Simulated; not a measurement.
A set of cells, compared by their density of states at the Fermi level.

Cell A: a slab of Rh (fcc, Fm-3m) cut along (111), 5 atoms, hexagonal cell of 2.71 Å (6.4 Å²), symmetry P-3m1 within 0.02 Å, 8.8 Å thick under 16 Å of vacuum, in-plane vectors held at the crystal's; planes from bottom to top: Rh × 5; all atoms within 0.5 Å of the crystal's sites, in a cell too small to show a reconstruction; spin state with PBE: run without spin, k-point mesh 20×20×1.
```yaml
crystal:
  lattice:
    - [2.70970, 0.00000, 0.00000]
    - [1.35485, 2.34667, 0.00000]
    - [0.00000, 0.00000, 24.84985]
  atoms:
    - { symbol: Rh, position: [0.33333, 0.33333, 0.32381] }
    - { symbol: Rh, position: [0.66667, 0.66667, 0.41119] }
    - { symbol: Rh, position: [0.00000, 0.00000, 0.50000] }
    - { symbol: Rh, position: [0.33333, 0.33333, 0.58881] }
    - { symbol: Rh, position: [0.66667, 0.66667, 0.67619] }
```

Cell B: a slab of Rh (fcc, Fm-3m) cut along (111), 9 atoms, hexagonal cell of 2.71 Å (6.4 Å²), symmetry P-3m1 within 0.02 Å, 17.6 Å thick under 16 Å of vacuum, in-plane vectors held at the crystal's; planes from bottom to top: Rh × 9; all atoms within 0.5 Å of the crystal's sites, in a cell too small to show a reconstruction; spin state with PBE: run without spin, k-point mesh 20×20×1.
```yaml
crystal:
  lattice:
    - [2.70970, 0.00000, 0.00000]
    - [1.35485, 2.34667, 0.00000]
    - [0.00000, 0.00000, 33.69970]
  atoms:
    - { symbol: Rh, position: [0.33333, 0.33333, 0.23884] }
    - { symbol: Rh, position: [0.66667, 0.66667, 0.30326] }
    - { symbol: Rh, position: [0.00000, 0.00000, 0.36845] }
    - { symbol: Rh, position: [0.33333, 0.33333, 0.43434] }
    - { symbol: Rh, position: [0.66667, 0.66667, 0.50000] }
    - { symbol: Rh, position: [0.00000, 0.00000, 0.56566] }
    - { symbol: Rh, position: [0.33333, 0.33333, 0.63155] }
    - { symbol: Rh, position: [0.66667, 0.66667, 0.69674] }
    - { symbol: Rh, position: [0.00000, 0.00000, 0.76116] }
```

Cell C: a slab of Rh (fcc, Fm-3m) cut along (111), 18 atoms, hexagonal cell of 2.71 Å (6.4 Å²), symmetry P-3m1 within 0.02 Å, 37.5 Å thick under 16 Å of vacuum, in-plane vectors held at the crystal's; planes from bottom to top: Rh × 18; all atoms within 0.5 Å of the crystal's sites, in a cell too small to show a reconstruction; spin state with PBE: run without spin, k-point mesh 20×20×1.
```
CELL_PARAMETERS angstrom
      2.70970     0.00000     0.00000
      1.35485     2.34667     0.00000
      0.00000     0.00000    53.61187
ATOMIC_POSITIONS crystal
  Rh 0.33333 0.33333 0.15017
  Rh 0.66667 0.66667 0.19063
  Rh 0.00000 0.00000 0.23160
  Rh 0.33333 0.33333 0.27302
  Rh 0.66667 0.66667 0.31430
  Rh 0.00000 0.00000 0.35556
  Rh 0.33333 0.33333 0.39683
  Rh 0.66667 0.66667 0.43810
  Rh 0.00000 0.00000 0.47937
  Rh 0.33333 0.33333 0.52063
  Rh 0.66667 0.66667 0.56190
  Rh 0.00000 0.00000 0.60317
  Rh 0.33333 0.33333 0.64444
  Rh 0.66667 0.66667 0.68570
  Rh 0.00000 0.00000 0.72698
  Rh 0.33333 0.33333 0.76840
  Rh 0.66667 0.66667 0.80937
  Rh 0.00000 0.00000 0.84983
```

Computed with an electronic-structure code (plane waves, PAW), its PAW set soft_1, cutoff 420 eV, 500 eV for r2SCAN. The structures are at rest with PBE, within the held lattices; other levels are single points on them. Neutral cells; Fermi-Dirac smearing of at most 0.10 eV in the solids, energies taken to zero width. The lattices are those relaxed with PBE, so at other levels the solids can be strained, which adds to the spread. The structures are the rest points that the relaxations reached, not proven lowest. Values are for these cell sizes. Spin-orbit coupling is left out. A dispersion term ran beside these levels; it doesn't touch the electrons. Both spins, broadened by a Gaussian of 0.2 eV on the run's mesh.

### Question
Give the density of states at the Fermi level (states/eV per atom) at the level r2SCAN, cell by cell.

### Answer
```tsv
cell	r2SCAN
A	1.5
B	1.5
C	1.4
```

With r2SCAN the value is lowest for C and highest for A and B.

### Question
How do the other levels compare?

### Answer
```csv
cell,PBE
A,1.6
B,1.5
C,1.5
```

With PBE the value is lowest for B and C and highest for A.

The program is a code for electronic structure.
